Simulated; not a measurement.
# Is YSiSn in the AlB2 type a stable metal?, part 2 of 3

Question: is the lattice of YSiSn in the AlB2 type stable, and if so, what are its coupling constant and resistivity?

DFT PBE, scalar-relativistic, plane waves, PAW; PAW set soft_1.

So far. Step 3 (Relaxation): The largest force is now zero by symmetry and the largest stress component 0.0026 GPa. The relaxed cell has a = 4.593, c = 3.932 Å (conventional setting).

The structure was built from a prototype and need not be the compound's stable phase.

## (4) Relaxing tightly for phonons

No force is left; the cell is relaxed once more with another smearing and tight thresholds.

input.yaml reads:

```yaml
crystal:
  lattice:
    - [4.5934342139, 0.0, 0.0]
    - [-2.296717107, 3.9780307199, 0.0]
    - [0.0, 0.0, 3.9317878837]
  atoms:
    - { symbol: "Y", position: [0.0, 0.0, 0.0] }
    - { symbol: Si, position: [0.3333333333, 0.6666666667, 0.5] }
    - { symbol: Sn, position: [0.6666666667, 0.3333333333, 0.5] }
kpoints:
  mp_grid: { grid: [6, 6, 8] }
hamiltonian:
  xc: pbe
  pseudopotentials: { kind: paw, paw: { folder: soft_1 } }
scf:
  occupations: { method: methfessel_paxton, width: 0.2 }
output:
  forces: true
  stress: true
  eigenvalues: true
relax:
  adjacent_minimum: "off"
  f_tol: 0.001
  max_steps: 60
  cell: { stress_tol: 0.01 }
```

Started as:

```
dft run input.yaml --threads 4 --pin off --max-ram 12288MiB --backend cpu --events-out ev --progress --plain --runs-dir out
```

Numbers of over 12 decimals in the logs are rounded to 6 here.

Output:

```text
[the first part of the log is left out]
  E_vxc        = -334.614900  (∫ρ·V_xc dr)
  E_paw        = -7696.573195  (= ΣΔE_a)
  E_vpaw       = -363.353671  (= ΣTr[D̂ρ^β])
  E_aug_tail   = 0.000350  (compensation charges beyond the density's cutoff)
  E_ewald      = -2213.279451
  E_smearing   = -0.007589  (= −TS)
  E_closure    = -0.000000  (closes the sum)
  Σ components = -10509.609311   (vs F -10509.609311, Δ=0.00e0)
[...]
--- Stress (GPa, compression-positive) ---
       -0.001386      -0.000000      -0.000000
       -0.000000      -0.001386       0.000000
       -0.000000       0.000000       0.000932
  P = ⅓ Tr σ = -0.0006 GPa (-0.006 kbar)
--- Band table (eV; the first three rows and the last of 35) ---
[...]
--- Relaxed structure (3 steps of the walk, 3 accepted, 1 SCFs on fresh bases) ---
[...]
cell:  # Å, volume = 71.5704 Å³
    - [4.594156, 2.8871895605890662e-11, 0]
    - [-2.297078, 3.978655, -2.926924035218881e-19]
    - [0, -2.8928998463308287e-19, 3.915536]
  atoms:
    - { symbol: Y, position: [0, 0, 0] }
    - { symbol: Si, position: [0.333333, 0.666667, 0.5] }
    - { symbol: Sn, position: [0.666667, 0.333333, 0.5] }
```

The job ended after 9.7 s (4 threads of Arm Neoverse N1, shared host; peak memory 0.42 GiB).

Relaxation path:

```csv
step,energy less that of the first step (eV),largest force component (eV/Å),pressure (GPa),volume (Å³)
1,0.0000,0.0000,-0.18,71.84
2,-0.0003,0.0000,0.07,71.47
3,-0.0004,0.0000,0.00,71.57
4,-0.0004,0.0000,0.00,71.57
```

The log counts 1 steps on a newly chosen plane-wave basis, not all of them marked here; energy and pressure can jump at such steps.

```csv
"conventional cell, symmetrised",before,after,change
a (Å),4.593,4.594,+0.0 %
b (Å),4.593,4.594,+0.0 %
c (Å),3.932,3.916,-0.4 %
volume (Å³/atom),23.95,23.86,-0.4 %
```

The relaxed structure:

```cif
data_structure
_symmetry_space_group_name_H-M 'P 1'
_symmetry_Int_Tables_number 1
_cell_length_a 4.5942
_cell_length_b 4.5942
_cell_length_c 3.9155
_cell_angle_alpha 90.000
_cell_angle_beta 90.000
_cell_angle_gamma 120.000
_cell_volume 71.57
loop_
_atom_site_label
_atom_site_type_symbol
_atom_site_fract_x
_atom_site_fract_y
_atom_site_fract_z
_atom_site_occupancy
Y1 Y 0.00000 0.00000 0.00000 1
Si2 Si 0.33333 0.66667 0.50000 1
Sn3 Sn 0.66667 0.33333 0.50000 1
```

Numbers from this step:

| Property | Result |
| --- | --- |
| pressure | -6.14e-4 GPa |
| volume per atom | 23.86 Å³/atom |

The largest force is now zero by symmetry and the largest stress component 0.0014 GPa, small enough for phonons.

## (5) Phonons: q 2×2×2, k 4×4×4

Couplings are defined for a stable lattice alone, so phonons come first.

input.yaml reads:

```yaml
crystal:
  lattice:
    - [4.5941556284, 0.0, 0.0]
    - [-2.2970778142, 3.9786554831, 0.0]
    - [0.0, 0.0, 3.9155362278]
  atoms:
    - { symbol: "Y", position: [0.0, 0.0, 0.0] }
    - { symbol: Si, position: [0.3333333333, 0.6666666667, 0.5] }
    - { symbol: Sn, position: [0.6666666667, 0.3333333333, 0.5] }
kpoints:
  mp_grid: { grid: [4, 4, 4] }
hamiltonian:
  xc: pbe
  pseudopotentials: { kind: paw, paw: { folder: soft_1 } }
scf:
  occupations: { method: methfessel_paxton, width: 0.2 }
output:
  eigenvalues: true
phonons:
  method: dfpt
  qmesh: [2, 2, 2]
  temperatures: { t_max: 1000, t_step: 50 }
  qpath:
    path:
      - [[0.0, 0.0, 0.0], [0.5, 0.0, 0.0], [0.33333333, 0.33333333, 0.0], [0.0, 0.0, 0.0], [0.0, 0.0, 0.5], [0.5, 0.0, 0.5], [0.33333333, 0.33333333, 0.5], [0.0, 0.0, 0.5]]
      - [[0.5, 0.0, 0.5], [0.5, 0.0, 0.0]]
      - [[0.33333333, 0.33333333, 0.5], [0.33333333, 0.33333333, 0.0]]
    npoints: 10
```

Output:

```text
[...]
Crystal: 3 atoms, lattice volume = 71.570 Å³
Basis set: ecut = 420 eV, 1411 PW (Γ), exchange–correlation on 64×64×54 points (8 copies of the dense FFT grid, shifted against one another)
Bands: 19, of which v1, the nominal top of the filled ones, is band 15 counted from 1 (14 counted from 0)
Symmetry: 12 space group operations
k-points: 12 of 64 (time reversal used)
[...]
SCF iter   1: F=—  HF=-10510.062769 eV  |F-HF|=—  |Δ(HF+E_count)|=         —  Δρ=2.87e-2  dr2=1.16e0  ethr=3.10e-3  ⟨swp⟩=5.6  Hψ=1157  notcnv=0
[...]
SCF iter  10: F=-10509.653910 eV  HF=-10509.653910 eV  |F-HF|=0.00e0  |Δ(HF+E_count)|=  1.64e-11  S|Δr|=    0.00e0  Δρ=5.54e-8  dr2=1.85e-12  ethr=1.00e-12  ⟨swp⟩=6.5  Hψ=1005  notcnv=0
SCF 1 converged in 10 iterations: F = -10509.653910 eV  dr2 = 1.85e-12
[...]
phonons: the bands overlap, so this run is a metal and interpolates without the dipole-dipole term. If the crystal is really an insulator or semiconductor, its LO-TO splitting is missing
NSCF: frozen V_eff on 12 k-points
[...]
DFPT response loops at q = (0, 0, 0) (fractional): preconditioner auto → Kerker (q_TF=auto, 2.347 Å⁻¹) (partly filled bands, converged f_vac=0.000); β = 1.00, the filter's whole step (`scf.mixing.beta` (0.50) is not read by the response loops under this deck's `scf.mixing.preconditioner`; to damp them name `kerker` or `kerker_dos`, under which they read `scf.mixing.beta`, and type it under 1.00, their step now; both keys bind the ground state too); Broyden in place of MSR1
[...]
SCF converged after 10 iterations
Stability not checked: this state was not tested for a lower state beside it, because cold or Methfessel-Paxton smearing, or corrected tetrahedra, fill the levels in a way that the test cannot read (fill_not_monotonic; see scf.lower_state_search)
Free energy (F): -10509.653910 eV
[...]
Internal energy: -10509.640445 eV  (E = F + TS)
E sigma→0 (E₀):  -10509.650544 eV
Entropy (-TS):   -0.013465 eV (-4.488 meV/atom)
Fermi energy:    11.185253 eV
[...]
--- Band table (eV; the first three rows and the last of 12) ---
  k-point 0: bands = [... 11 lower, 7.7820, 8.0655, 10.0394, 10.2272, 11.8283, 11.8283, 13.1225, 13.1225]
  k-point 1: bands = [... 11 lower, 8.2508, 8.2508, 8.5192, 10.5100, 10.5100, 12.1217, 13.0020, 13.0020]
  k-point 2: bands = [... 11 lower, 9.0079, 9.0079, 9.1720, 9.8690, 9.8690, 11.4996, 11.4996, 12.3861]
  k-point 11: bands = [... 11 lower, 6.9219, 7.3698, 8.5436, 11.2036, 12.4227, 13.3064, 13.3578, 14.5186]
--- Phonons (Γ-DFPT): 6 representative perturbations + reference (Σ response iterations 18) ---
  ASR residual: 3.315e-5 → 0.000e0 eV/Å²; symmetrization residual: 3.289e-6 eV/Å²
  ASR residual per site (eV/Å²): 3.32e-5 2.05e-5 2.99e-5
  Γ frequencies (cm⁻¹): 0.00 0.00 0.00 22.41 116.49 116.49 162.27 272.02 272.02
--- Phonons (arbitrary-q DFPT): 4 irreducible q on the 2×2×2 mesh ---
  q = [0.0000, 0.0000, 0.0000] (star 1, of the zone-centre solve; hermiticity 7.84e-7, symmetrization 9.58e-12): -0.00 -0.00 0.00 22.41 116.49 116.49 162.27 272.02 272.02
  q = [0.0000, 0.0000, -0.5000] (star 1, 6 solved perturbations in 99 linear systems a pass and spin channel, the states on 21 of 64 k-point pairs; hermiticity 6.87e-7, symmetrization 1.58e-12): 37.09 48.65 48.65 78.00 78.00 97.17 154.77 251.08 251.08
  q = [0.0000, -0.5000, 0.0000] (star 3, 9 solved perturbations on 21 of 64 k-point pairs; hermiticity 1.74e-5, symmetrization 1.83e-6): -64.61 -60.14 62.87 88.61 101.74 114.92 133.11 228.44 241.16
[...]
sum rule: each row above includes the acoustic sum rule's correction from the zone centre's row sums; it moved no ω² by more than (0.45 cm⁻¹)²
  mesh force constants: q→R imaginary residual 1.84e-17; ASR residual 3.315e-5 → 0.000e0 eV/Å²; symmetrization residual 4.441e-15 eV/Å²
  interpolated dispersion: 93 rows × 9 modes
  density of states and harmonic sums: on the 16×16×16 q-mesh, interpolated from the force constants of a 2×2×2 supercell (no non-analytic term)
  largest difference from the sums on the solved wave vectors: F 6.54e-2 eV, S 8.90e-5 and C_V 2.40e-5 eV/K
  zero-point energy: 0.064690 eV/cell   skipped modes (ω ≤ 0): 312, of them read as no rigid motion or as one in doubt: 309 (1.225e0 modes/cell left out, lowest -65.94 cm⁻¹)   left out of the sums: 1.36e-1 of the cell's modes: C_V's classical limit lies that fraction below 3 k_B per atom; for a crystal, a wire or a layer, F and S can be off by more, and a phonons.interpolated_qmesh denser along its periods is the remedy for the sampling
```

The job ended after 44 s (4 threads; peak memory 0.53 GiB; 2.7 min of CPU time).

This step gave:

| Quantity | Value |
| --- | --- |
| share of imaginary modes in the plain interpolation between solved wavevectors | 0.1347 |
| highest frequency, solved or plainly interpolated | 272.0 cm⁻¹ |

Solved on the 2×2×2 mesh alone; all other wavevectors are interpolated. Phonon branches along the path, in cm⁻¹:

| point | branch 1 | branch 2 | branch 3 | branch 4 | branch 5 | branch 6 | branch 7 | branch 8 | branch 9 |
| --- | --- | --- | --- | --- | --- | --- | --- | --- | --- |
| Γ | 0 | 0 | 0 | 22 | 116 | 116 | 162 | 272 | 272 |
| halfway | -42 | -5 | 40 | 67 | 103 | 109 | 145 | 255 | 257 |
| M | -65 | -60 | 63 | 89 | 102 | 115 | 133 | 228 | 241 |
| halfway | -65 | -40 | 68 | 77 | 100 | 114 | 135 | 222 | 241 |
| K | -60 | -28 | 68 | 75 | 96 | 112 | 138 | 214 | 239 |
| halfway | -52 | 32 | 46 | 74 | 89 | 116 | 140 | 248 | 254 |
| Γ | 0 | 0 | 0 | 22 | 116 | 116 | 162 | 272 | 272 |
| halfway | 29 | 29 | 37 | 85 | 101 | 101 | 149 | 262 | 262 |
| A | 37 | 49 | 49 | 78 | 78 | 97 | 155 | 251 | 251 |
| halfway | 27 | 58 | 70 | 76 | 112 | 118 | 162 | 242 | 244 |
| L | -19 | 20 | 86 | 99 | 132 | 147 | 169 | 226 | 236 |
| halfway | 13 | 25 | 81 | 112 | 137 | 145 | 169 | 219 | 238 |
| H | 26 | 29 | 77 | 125 | 141 | 142 | 169 | 212 | 239 |
| halfway | 27 | 47 | 72 | 92 | 116 | 122 | 163 | 237 | 243 |
| A | 37 | 49 | 49 | 78 | 78 | 97 | 155 | 251 | 251 |
| jump to L | -19 | 20 | 86 | 99 | 132 | 147 | 169 | 226 | 236 |
| halfway | -50 | -41 | 88 | 97 | 109 | 141 | 144 | 227 | 239 |
| M | -65 | -60 | 63 | 89 | 102 | 115 | 133 | 228 | 241 |
| jump to H | 26 | 29 | 77 | 125 | 141 | 142 | 169 | 212 | 239 |
| halfway | -26 | 26 | 46 | 116 | 124 | 130 | 147 | 213 | 239 |
| K | -60 | -28 | 68 | 75 | 96 | 112 | 138 | 214 | 239 |

The phonon branches as a text plot (rows in cm⁻¹):

```
    265 |***            *******
    251 |   ***      ***       ******           ****
    237 |    ******** *              ************   *************
    223 |      ***  **                 ****  **     *******
    209 |         **                       **              ******
    195 |
    180 |
    166 |*                **        *************   *      **
    152 | **            **  ********   ***       ******      *
    138 |   ** ****** **              *********      ******** ***
    124 |    **      **              **    *** *    **  *  *****
    110 |****  ******  *******     **    **   ****    *****  ****
     96 |    ********* *      ******* ***      * ******* **     *
     82 |    * *** *  *       * ***  ********** * *********    **
     68 |   *  ******* *     *     **          ***       ***   **
     54 |  * **       * *        *** *         *****        * *
     40 | ***          * *  * ******* *          ***        **
     25 |* *         ******* **      * **********          * *
     11 |**               ***         *             *       *
     -3 |*  *
    -17 | *              **            ***          **
    -31 |  *      ***   *                            **      ****
    -45 |   **   *     *                              **
    -59 |    **********                                ****    **
         Γ     M   K      Γ      A      L   H     A|L    M|H    K
```

Lowest modes at the softest wavevector of the mesh. Modes at q = (0.500, 0.000, 0.000), with each element's share of the kinetic energy (negative means imaginary):

```csv
mode,frequency (cm⁻¹),Y %,Si %,Sn %
1,-64.6,97,0,3
2,-60.1,35,15,50
3,62.9,20,5,74
4,88.6,65,12,23
5,101.7,48,27,25
6,114.9,31,68,1
```

Displacements in mode 1 (-64.6 cm⁻¹), the largest set to 1, in the home cell:
```
Y1  1.00 0.58 0.00
Si2 0.01 0.00 0.00
Sn3 0.15 0.09 0.00
```

Displacements in mode 2 (-60.1 cm⁻¹), the largest set to 1, in the home cell:
```
Y1  -0.49  0.85  0.00
Si2  0.58 -1.00  0.00
Sn3  0.51 -0.88  0.00
```

Among the solved wavevectors the lowest mode, translations apart, is -64.6 cm⁻¹, imaginary.

## (6) Phonons: q 3×3×2, k 6×6×6

An imaginary mode on so few k-points may come from the sampling, so the phonons are repeated with another q and k mesh.

input.yaml, as its differences from that of step 5:

```diff
@@ -10,3 +10,3 @@
 kpoints:
-  mp_grid: { grid: [4, 4, 4] }
+  mp_grid: { grid: [6, 6, 6] }
 hamiltonian:
@@ -20,3 +20,3 @@
   method: dfpt
-  qmesh: [2, 2, 2]
+  qmesh: [3, 3, 2]
   temperatures: { t_max: 1000, t_step: 50 }
```

Output:

```text
[...]
Crystal: 3 atoms, lattice volume = 71.570 Å³
Basis set: ecut = 420 eV, 1411 PW (Γ), exchange–correlation on 64×64×54 points (8 copies of the dense FFT grid, shifted against one another)
Bands: 19, of which v1, the nominal top of the filled ones, is band 15 counted from 1 (14 counted from 0)
Symmetry: 12 space group operations
k-points: 28 of 216 (time reversal used)
[...]
SCF iter   1: F=—  HF=-10510.003201 eV  |F-HF|=—  |Δ(HF+E_count)|=         —  Δρ=2.88e-2  dr2=1.17e0  ethr=3.10e-3  ⟨swp⟩=5.5  Hψ=2675  notcnv=0
[...]
SCF iter  10: F=-10509.597666 eV  HF=-10509.597666 eV  |F-HF|=3.64e-12  |Δ(HF+E_count)|=  7.28e-12  S|Δr|=    0.00e0  Δρ=8.43e-8  dr2=6.86e-12  ethr=1.00e-12  ⟨swp⟩=6.5  Hψ=2411  notcnv=0
SCF 1 converged in 10 iterations: F = -10509.597666 eV  dr2 = 6.86e-12
[...]
SCF converged after 10 iterations
[...]
Free energy (F): -10509.597666 eV
[...]
Internal energy: -10509.580474 eV  (E = F + TS)
E sigma→0 (E₀):  -10509.593368 eV
Entropy (-TS):   -0.017191 eV (-5.730 meV/atom)
Fermi energy:    10.917697 eV
[...]
--- Band table (eV; the first three rows and the last of 28) ---
  k-point 0: bands = [... 11 lower, 7.7849, 8.0723, 10.0449, 10.2206, 11.8247, 11.8247, 13.1142, 13.1142]
  k-point 1: bands = [... 11 lower, 8.0000, 8.1080, 8.3713, 10.9711, 10.9711, 11.4149, 13.7340, 13.7340]
  k-point 2: bands = [... 11 lower, 8.5683, 8.5683, 8.8038, 10.1512, 10.1512, 12.2945, 12.2945, 12.8640]
  k-point 27: bands = [... 11 lower, 6.7691, 7.9953, 8.1468, 11.8104, 12.3282, 12.3619, 14.0184, 14.0707]
[...]
ASR residual: 4.230e-5 → 0.000e0 eV/Å²; symmetrization residual: 3.698e-6 eV/Å²
  ASR residual per site (eV/Å²): 4.23e-5 3.23e-5 1.85e-5
  Γ frequencies (cm⁻¹): 0.00 0.00 0.00 48.12 109.34 109.34 166.83 235.04 235.04
--- Phonons (arbitrary-q DFPT): 6 irreducible q on the 3×3×2 mesh ---
[...]
interpolated dispersion: 93 rows × 9 modes
[...]
```

The job ended after 2.8 min (4 threads; peak memory 0.66 GiB).

Numbers from this step:

| Quantity | Value |
| --- | --- |
| share of imaginary modes in the plain interpolation between solved wavevectors | 0.1512 |
| highest frequency, solved or plainly interpolated | 251.8 cm⁻¹ |

Solved on the 3×3×2 mesh alone; all other wavevectors are interpolated. Phonon branches along the path, in cm⁻¹:

| point | branch 1 | branch 2 | branch 3 | branch 4 | branch 5 | branch 6 | branch 7 | branch 8 | branch 9 |
| --- | --- | --- | --- | --- | --- | --- | --- | --- | --- |
| Γ | 0 | 0 | 0 | 48 | 109 | 109 | 167 | 235 | 235 |
| halfway | -61 | -21 | 22 | 51 | 97 | 108 | 145 | 236 | 237 |
| M | -70 | 40 | 67 | 75 | 88 | 106 | 107 | 228 | 234 |
| halfway | -82 | 51 | 52 | 68 | 84 | 110 | 123 | 219 | 242 |
| K | -95 | 52 | 64 | 68 | 75 | 113 | 134 | 212 | 246 |
| halfway | -67 | -8 | 33 | 52 | 90 | 112 | 140 | 233 | 239 |
| Γ | 0 | 0 | 0 | 48 | 109 | 109 | 167 | 235 | 235 |
| halfway | 26 | 26 | 61 | 86 | 95 | 95 | 157 | 229 | 229 |
| A | 35 | 35 | 79 | 79 | 89 | 119 | 140 | 223 | 223 |
| halfway | 38 | 42 | 58 | 68 | 104 | 128 | 135 | 226 | 229 |
| L | 15 | 19 | 63 | 94 | 115 | 143 | 148 | 229 | 238 |
| halfway | -58 | -30 | 56 | 116 | 126 | 146 | 148 | 232 | 246 |
| H | -72 | -44 | 51 | 131 | 134 | 140 | 156 | 237 | 252 |
| halfway | -30 | 31 | 60 | 83 | 111 | 130 | 139 | 227 | 234 |
| A | 35 | 35 | 79 | 79 | 89 | 119 | 140 | 223 | 223 |
| jump to L | 15 | 19 | 63 | 94 | 115 | 143 | 148 | 229 | 238 |
| halfway | -52 | 30 | 72 | 82 | 101 | 123 | 132 | 228 | 236 |
| M | -70 | 40 | 67 | 75 | 88 | 106 | 107 | 228 | 234 |
| jump to H | -72 | -44 | 51 | 131 | 134 | 140 | 156 | 237 | 252 |
| halfway | -84 | -26 | 44 | 113 | 123 | 127 | 136 | 225 | 249 |
| K | -95 | 52 | 64 | 68 | 75 | 113 | 134 | 212 | 246 |

The phonon branches as a text plot (rows in cm⁻¹):

```
    245 |  *     *******               ********     *      ******
    230 |********    ************ ***************** **********
    216 |        ****            *                 *          ***
    201 |
    187 |
    172 |*                **
    158 | **            **  ***           ***              *
    144 |   *          *       ****  ***********  *****    **
    129 |    *   ******            ****   ********   ***   ******
    115 |**** * ************    ***  ******  ***  ***  ***   ****
    100 |  *****        **  ****   **   **      **  *******   *
     86 |    *****    **      *****   **       *  ** **  **    **
     71 |     ********       * * *****          **** ******     *
     57 |   *** ********   ****    ***************  *           *
     43 |*** ****    ** ***       ****          ***    **********
     28 |   **        **    ******   ***       **  * **
     14 |  *            *  **         ***           *
     -1 |**              ***            *           *         *
    -15 |** *          *  *              *
    -30 | **            **                *  ***     *       *
    -44 |               *                * **         *    **
    -59 |  **                             *   *        **
    -73 |    ****     **                   ***           ****
    -87 |        *****                                       ****
         Γ     M   K      Γ      A      L   H     A|L    M|H    K
```

Lowest modes at the softest wavevector of the mesh. Modes at q = (-0.333, -0.333, 0.000), with each element's share of the kinetic energy (negative means imaginary):

```
mode  frequency (cm⁻¹)  Y %  Si %  Sn %
   1             -94.6    0    33    67
   2              52.1   87     0    13
   3              64.1  100     0     0
   4              68.4    0     0   100
   5              74.7    0   100     0
   6             112.6  100     0     0
```

Displacements in mode 1 (-94.6 cm⁻¹), the largest set to 1, in the home cell (x, y, z of the real part, then of the imaginary part):
```
Y1   0.00  0.00  0.00  0.00  0.00  0.00
Si2 -0.26  0.97  0.00 -0.97 -0.26  0.00
Sn3 -0.67 -0.18  0.00 -0.18  0.67  0.00
```

Displacements in mode 6 (112.6 cm⁻¹), the largest set to 1, in the home cell:
```
Y1  0.00 0.00 1.00
Si2 0.00 0.00 0.00
Sn3 0.00 0.00 0.00
```

The modes has structure finer than the step of the table below, so its rows give means over 20 cm⁻¹, whole bins alone (the curve runs from -105 to 269 cm⁻¹). Peaks (cm⁻¹: height): Si 142.3: 0.0175, 229.3: 0.0945; Sn -69.3: 0.0141, -29.4: 0.0118, 78.8: 0.0207, 107.0: 0.0290, 236.4: 0.0222; Y -31.7: 0.0110, 60.0: 0.0296, 107.0: 0.0244, 142.3: 0.0360.

Phonopy on the run's constants, 15x15x15 mesh, Gaussian sigma 2.7 cm⁻¹. The modes by wavenumber; means over each step; values in 1/cm⁻¹/cell:

| wavenumber (cm⁻¹) | Si | Sn | Y |
| --- | --- | --- | --- |
| -80 | 0.00301 | 0.00742 | 0.00157 |
| -60 | 0.00385 | 0.0107 | 0.00407 |
| -40 | 0.00210 | 0.00801 | 0.00584 |
| -20 | 0.00127 | 0.00791 | 0.00862 |
| 0 | 4.0e-4 | 0.00253 | 0.00290 |
| 20 | 8.5e-4 | 0.00716 | 0.00907 |
| 40 | 0.00227 | 0.00747 | 0.0113 |
| 60 | 0.00933 | 0.00928 | 0.0242 |
| 80 | 0.0102 | 0.0173 | 0.0179 |
| 100 | 0.0103 | 0.0216 | 0.0200 |
| 120 | 0.0111 | 0.0184 | 0.0181 |
| 140 | 0.0133 | 0.0106 | 0.0233 |
| 160 | 0.00216 | 9.5e-4 | 0.00289 |
| 180 | 3.8e-6 | 2.6e-6 | 1.0e-5 |
| 200 | 6.7e-5 | 9.0e-7 | 4.5e-7 |
| 220 | 0.0298 | 0.00476 | 1.1e-4 |
| 240 | 0.0488 | 0.0149 | 2.1e-4 |

No LO-TO term; unit eigenvectors of the mass-weighted matrix. The modes at Γ (shares of kinetic energy by element, %):

```
mode  frequency (cm⁻¹)  symmetry  Y %  Si %  Sn %
   1               0.0   unnamed   38    12    50
   2               0.0   unnamed   38    12    50
   3               0.0   unnamed   38    12    50
   4              48.1      A2''    4    64    32
   5             109.3        E'   62    10    28
   6             109.3        E'   62    10    28
   7             166.8      A2''   58    25    17
   8             235.0        E'    0    78    21
   9             235.0        E'    0    78    21
```

Displacements in mode 4 (48.1 cm⁻¹), the largest set to 1:
```
Y1   0.00  0.00  0.15
Si2  0.00  0.00  1.00
Sn3  0.00  0.00 -0.35
```

Displacements in mode 9 (235.0 cm⁻¹), the largest set to 1:
```
Y1   0.00  0.02  0.00
Si2  0.00  1.00  0.00
Sn3  0.00 -0.25  0.00
```

Among the solved wavevectors the lowest mode, translations apart, is -94.6 cm⁻¹, imaginary.

[end of part 2 of 3]

[Logs are printed without paths, hosts, clocks, repeated set-up lines and the standing remarks that a program may print on its own settings, such as how far it seeks lower states.]

[Hosts, paths, dates, database ids (printed as entryN), source tags and the programs' standing remarks are cut or masked in the printed files.]
